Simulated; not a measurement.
# Sensitivity of a calculation on Mg4Te3S (Pmm2, 8 atoms in the cell) to its settings

```
CELL_PARAMETERS angstrom
      4.46589     0.00000     0.00000
      0.00000     8.99732     0.00000
      0.00000     0.00000     6.26164
ATOMIC_POSITIONS crystal
  Mg 0.00000 0.27420 0.98146
  Mg 0.00000 0.72580 0.98146
  Mg 0.50000 0.00000 0.49162
  Mg 0.50000 0.50000 0.54006
  Te 0.50000 0.26155 0.25040
  Te 0.50000 0.73845 0.25040
  Te 0.00000 0.00000 0.75735
  S  0.00000 0.50000 0.74725
```

Base run A: HSE06, default PAW files made with PBE, self-consistent single point.

Its settings: basis.ecutwfc = 420 eV; kpoints.mp_grid.grid = 4 2 3; kpoints.mp_grid.shift = 0.5 0.5 0.5; hamiltonian.xc = hse06; hamiltonian.pseudopotentials = {kind: paw} (the program's default PAW files); scf.occupations.method = fixed.

The starting cell comes from a database of computed structures (which also holds hypothetical and non-ambient phases and stackings), without a prior relaxation at this level. Its lattice was rescaled by a random factor within 2.5 % of one. Spin-orbit coupling is off. The program's pressure includes its estimate of the finite-basis (Pulay) stress. The shifted mesh does not hold Γ, so a gap read on it misses any band edge there.

ΔF is the free energy per atom less that of run A. A dash stands where there is no value to compare (another energy zero or no entropy term, no result, no spin, no clean gap, or a mesh too coarse for one). Total energies depend on the potentials, the functional and any Hubbard or dispersion term, so they are compared only between runs that share all of them.

```json
[
 {"run": "A", "change": "base", "ΔF (meV/atom)": "0.00", "pressure (GPa)": "-1.12", "largest force (eV/Å)": "0.072", "gap on the mesh (eV)": "3.932", "rough core time (s)": "200"},
 {"run": "B", "change": "hamiltonian.xc: hse06 → pbesol [PBEsol]", "ΔF (meV/atom)": "–", "pressure (GPa)": "-1.46", "largest force (eV/Å)": "0.074", "gap on the mesh (eV)": "3.026", "rough core time (s)": "5"},
 {"run": "C", "change": "hamiltonian.xc: hse06 → pbe0 [PBE0]", "ΔF (meV/atom)": "–", "pressure (GPa)": "-1.15", "largest force (eV/Å)": "0.073", "gap on the mesh (eV)": "4.607", "rough core time (s)": "200"},
 {"run": "D", "change": "kpoints.mp_grid.grid: 4 2 3 → 3 1 2; kpoints.mp_grid.shift: 0.5 0.5 0.5 → default", "ΔF (meV/atom)": "76.4", "pressure (GPa)": "-0.59", "largest force (eV/Å)": "0.065", "gap on the mesh (eV)": "2.712", "rough core time (s)": "90"},
 {"run": "E", "change": "scf.convergence.dr2_threshold: default (1e-07 eV) → 0.001 eV", "ΔF (meV/atom)": "0.00", "pressure (GPa)": "-1.12", "largest force (eV/Å)": "0.072", "gap on the mesh (eV)": "3.932", "rough core time (s)": "200"},
 {"run": "F", "change": "scf.mixing.algorithm: default (the program chose MSR1) → anderson; scf.mixing.beta: default → 0.9", "ΔF (meV/atom)": "0.00", "pressure (GPa)": "-1.12", "largest force (eV/Å)": "0.072", "gap on the mesh (eV)": "3.932", "rough core time (s)": "200"},
 {"run": "G", "change": "scf.mixing.preconditioner: default (the program chose none) → kerker_dos", "ΔF (meV/atom)": "0.00", "pressure (GPa)": "-1.12", "largest force (eV/Å)": "0.072", "gap on the mesh (eV)": "3.932", "rough core time (s)": "200"}
]
```

Run B against A: The pressure goes from -1.12 to -1.46 GPa, the largest force moves little (0.072 to 0.074 eV/Å) and the gap on the mesh goes from 3.932 to 3.026 eV.

Run C against A: The pressure hardly changes (-1.12 to -1.15 GPa), the largest force moves little (0.072 to 0.073 eV/Å) and the gap on the mesh goes from 3.932 to 4.607 eV.

Keys are those of the program.
